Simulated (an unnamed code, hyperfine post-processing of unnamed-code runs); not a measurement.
# From spin density to shift: 7Li in LiGdS2

A spin-polarised calculation (DFT, PBEsol+U, plane-wave PAW, default files (PAW set soft_2), collinear spin, scalar-relativistic; the unnamed code) with all Gd moments parallel (S = 3.5 each) puts a spin density ρ↑ − ρ↓ of -0.01149 e/Å³, counted along the moments, at one Li nucleus (12 Gd through links of 88° (12) and 180° (6)). Take g = 2, spin-only moments and Θ = 0 K (a pure Curie law); γ/2π of 7Li is 16.5483 MHz/T.

**Task.** Find the contact field, the hyperfine constant and the contact shift at 320 K and 400 K, supposing that the crystal is a paramagnet with these local moments at both.

1. A spin density ρ_s carries a moment density μB ρ_s, and the contact field is B_c = (2μ₀/3) μB ρ_s. For 1 e/Å³ that is 7.769 T, so B_c = -0.08927 T.

2. With H = A S·I summed over the ions, A = γB_c/(2πS) = 16.5483 × −0.08927 / 3.5 = -0.422 MHz.

3. In a field B0 the paramagnet reaches only a fraction of saturation, M/M_sat = g μB (S + 1) B0 / [3 k_B (T − Θ)]. At 320 K this is 6.2973e-03 per tesla, or 2.96 % at 4.7 T.

4. The shift is that fraction of B_c over B0, so B0 drops out: δ = -0.08927 × 6.2973e-03 × 10⁶ = -562 ppm at 320 K.

5. At 400 K it scales by (320 − Θ)/(400 − Θ) = 0.800, to -450 ppm.

6. The sign says that the spin at the nucleus is opposite to the Gd moments, as where spin polarisation outweighs delocalisation. Over this level and the 2 others of the session's ladder with the same moment and an open gap (any hybrids aside), the field runs from -0.101 to -0.0605 T. Orbital and pseudocontact parts are not included.

Measured cost of this study's runs, whether or not they are used above (unnamed code, LiGdS2, 8 atoms), all on 4 threads of Arm Neoverse N1, shared host:

| run | level | k-mesh | cutoff | runs | wall time |
| --- | --- | --- | --- | --- | --- |
| relaxation of atoms and fields at the nuclei | PBEsol+U, spin-polarised | 6×6×6 | 420 eV | 1 | 91 s |
| SCF and fields at the nuclei | PBEsol+U, spin-polarised | 7×7×7 | 420 eV | 2 | 34 to 88 s each |
| SCF and fields at the nuclei | PBEsol, spin-polarised | 7×7×7 | 280 eV | 1 | 2 min |
| SCF and fields at the nuclei | r2SCAN, spin-polarised | 7×7×7 | 500 eV | 1 | 2.8 min |
| SCF and fields at the nuclei | PBE0, spin-polarised | 5×5×5 | 420 eV | 1 | 8.4 min |
| SCF and fields at the nuclei (altered settings) | r2SCAN+U, spin-polarised | 7×7×7 | 500 eV | 1 | 3.5 min |
| SCF and fields at the nuclei (altered settings) | PBEsol+U, spin-polarised | 7×7×7 | 420 eV | 1 | 3.7 min |

[Hosts, paths, dates, database ids (printed as entryN), source tags and the programs' standing remarks are cut or masked in the printed files.]
